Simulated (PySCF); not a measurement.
Gas-phase reaction: 2 NH2 = N2 + 4 H

Computed with PySCF and rigid-rotor harmonic-oscillator thermochemistry at 1 bar. 'Table' is the NASA 1993 thermochemical table (part measured, part estimated). † marks an energy on the PBE0/def2-TZVP geometry and frequencies; other levels use their own. MP2 freezes the core. Open shells (unrestricted): NH2 (multiplicity 2), H (multiplicity 2); the rest are closed-shell singlets. B3LYP is the form with VWN-RPA correlation. MP2 isn't extrapolated to the basis-set limit; its ΔH°(298 K) is 359.9 kJ in def2-SVP and 418.0 kJ in def2-TZVPP. The harmonic model lacks anharmonicity and excited electronic states, which grow with temperature; levels with a mode under 35 cm⁻¹ are left out. The table's entry may be an old estimate for NH2 (not checked at source).

```csv
level,"ΔH°(298 K), kJ",minus table,"ΔG°(800 K), kJ"
table,493.7,-,273.3
B3LYP/def2-TZVP†,524.2,30.5,303.0
HF/def2-TZVP†,413.1,-80.6,192.0
MP2/def2-SVP†,359.9,-133.8,138.8
PBE/def2-TZVP†,473.1,-20.6,252.0
PBE0/def2-SVP†,484.1,-9.6,263.0
PBE0/def2-TZVP,502.4,8.7,281.3
LDA/def2-TZVP†,532.5,38.8,311.4
ωB97M-V/def2-TZVP†,491.9,-1.8,270.7
```
